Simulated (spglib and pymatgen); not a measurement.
This cell was written in a non-standard basis with a shifted origin.

```cif
data_Nd2Te2
_chemical_formula_sum 'Nd2 Te2'
_space_group_name_H-M_alt 'P 1'
_space_group_IT_number 1
_cell_length_a 6.36458
_cell_length_b 4.50044
_cell_length_c 7.79499
_cell_angle_alpha 90.000
_cell_angle_beta 65.905
_cell_angle_gamma 135.000
loop_
_space_group_symop_operation_xyz
  'x, y, z'
loop_
_atom_site_label
_atom_site_type_symbol
_atom_site_fract_x
_atom_site_fract_y
_atom_site_fract_z
_atom_site_occupancy
Nd1 Nd 0.37691 0.76457 0.35510 1
Nd2 Nd 0.37691 0.26457 0.85510 1
Te1 Te 0.87691 0.76457 0.35510 1
Te2 Te 0.87691 0.26457 0.85510 1
```

Q: What is the symmetry of this crystal? Give space group, standard cell and sites.

A: Cubic, point group m-3m, Pearson symbol cF8, rock salt structure; the primitive cell holds 2 atoms. Sites, in one of the equivalent choices of origin:

Space group Fm-3m (No. 225); a = b = c = 6.3646 Å, α = β = γ = 90.00°

```tsv
atom	site	symmetry	x	y	z
Nd	4a	m-3m	0.0000	0.0000	0.0000
Te	4b	m-3m	0.5000	0.5000	0.5000
```

The structure is the DFT-relaxed one (GGA, GGA+U or r2SCAN) of Materials Project entry mp-570. (spglib and pymatgen; tolerance 0.01 Å.)
